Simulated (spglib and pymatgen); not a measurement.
Space group P4/mmm (No. 123); a = b = 3.5658 Å, c = 5.0156 Å, α = β = γ = 90.00°

| atom | site | symmetry | x | y | z |
|---|---|---|---|---|---|
| Ce | 1d | 4/mmm | 0.5000 | 0.5000 | 0.5000 |
| Gd | 1a | 4/mmm | 0.0000 | 0.0000 | 0.0000 |
| N | 1b | 4/mmm | 0.0000 | 0.0000 | 0.5000 |
| N | 1c | 4/mmm | 0.5000 | 0.5000 | 0.0000 |

**Question.** Decompose the zone-centre vibrations into irreducible representations and say which are IR or Raman active.

**Answer.** Point group 4/mmm, 4 atoms in the primitive cell, 12 modes. Γ = 4A2u + 4Eu. Acoustic: A2u + Eu. IR active: 3A2u + 3Eu. Raman active: none. Silent: none. (Labels as in phonopy's character tables, standard setting.)

Coordinates from mp-1226544 of the Materials Project (computed, not measured). (spglib and pymatgen; tolerance 0.01 Å.)
